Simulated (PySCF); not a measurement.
C₃H₇BO₂, SMILES CB(C)C(=O)O.

Geometry optimised at B3LYP-D3(BJ)/def2-SVP. Other conformers were not sampled.

Vertical ionisation energy (IE) and electron affinity (EA) in eV. Rows of orbital energies are one-electron estimates. Where ΔSCF, EOM or ADC give a negative EA the extra electron is unbound and the value depends on the basis.

```
level                                           IE    EA
--------------------------------------------  ----  ----
−ε(HOMO), −ε(LUMO), r2SCAN/def2-TZVP (PySCF)  6.41  1.53
−ε(HOMO), −ε(LUMO), PBE/def2-TZVP (PySCF)     6.14  1.92
```
